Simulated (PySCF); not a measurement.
Excitations are Tamm–Dancoff values on a coarser integration grid. The basis has no diffuse functions, so Rydberg states are missing or too high.

Z-matrix (Å, degrees):
```
Ga
N 1 1.8182
C 2 1.4392 1 122.94
H 3 1.0999 2 111.06 1 0.20
H 3 1.1082 4 107.45 2 -122.35
H 3 1.1084 4 107.61 5 -114.98
C 2 1.4397 3 113.74 4 -177.14
H 7 1.0996 2 111.49 3 174.43
H 7 1.1082 8 107.00 2 121.87
H 7 1.1089 8 107.63 9 114.55
N 1 1.8183 2 124.80 3 164.00
C 11 1.4393 1 122.94 2 164.16
H 12 1.0999 11 111.07 1 -0.05
H 12 1.1082 13 107.46 11 -122.37
H 12 1.1084 13 107.61 14 -114.99
C 11 1.4397 12 113.72 13 -177.21
H 16 1.0996 11 111.49 12 174.65
H 16 1.1083 17 107.01 11 121.91
H 16 1.1089 17 107.63 18 114.55
I 1 2.4986 2 117.75 3 -16.03
```
Charge 0, multiplicity 1.

### Question
What HOMO–LUMO gap, S1–T1 gap (TDA) and S1 oscillator strength does PBE0-D3(BJ)/def2-TZVP // PBE0-D3(BJ)/def2-SVP run with PySCF give?

### Answer

```yaml
HOMO–LUMO gap: 5.61 eV
S1–T1 gap (TDA): 0.32 eV
S1 oscillator strength: 0.007
```
